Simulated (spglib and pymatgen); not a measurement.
Here is the system:

```
CELL_PARAMETERS angstrom
     -4.39243     4.39243     2.48677
      4.39243    -4.39243     2.48677
      4.39243     4.39243    -2.48677
ATOMIC_POSITIONS crystal
  Ce 0.00000 0.00000 0.00000
  Al 0.00000 0.34500 0.34500
  Al 0.00000 0.65500 0.65500
  Al 0.34500 0.00000 0.34500
  Al 0.65500 0.00000 0.65500
  Al 0.50000 0.27491 0.77491
  Al 0.50000 0.72509 0.22509
  Al 0.27491 0.50000 0.77491
  Al 0.72509 0.50000 0.22509
  Fe 0.00000 0.00000 0.50000
  Fe 0.00000 0.50000 0.00000
  Fe 0.50000 0.50000 0.50000
  Fe 0.50000 0.00000 0.00000
```

Find the space group, the conventional cell and the occupied Wyckoff positions.

Tetragonal, point group 4/mmm, Pearson symbol tI26; the primitive cell holds 13 atoms. Sites, in one of the equivalent choices of origin:

Space group I4/mmm (No. 139); a = 8.785 Å, b = 8.785 Å, c = 4.974 Å, α = 90.00°, β = 90.00°, γ = 90.00°

```tsv
atom	site	symmetry	x	y	z
Ce	2a	4/mmm	0.0000	0.0000	0.0000
Al	8i	m2m.	0.0000	0.3450	0.0000
Al	8j	m2m.	0.0000	0.2251	0.5000
Fe	8f	..2/m	0.2500	0.2500	0.2500
```

The structure is the DFT-relaxed one (GGA, GGA+U or r2SCAN) of Materials Project entry mp-16486. By spglib and pymatgen, symprec 0.01 Å.
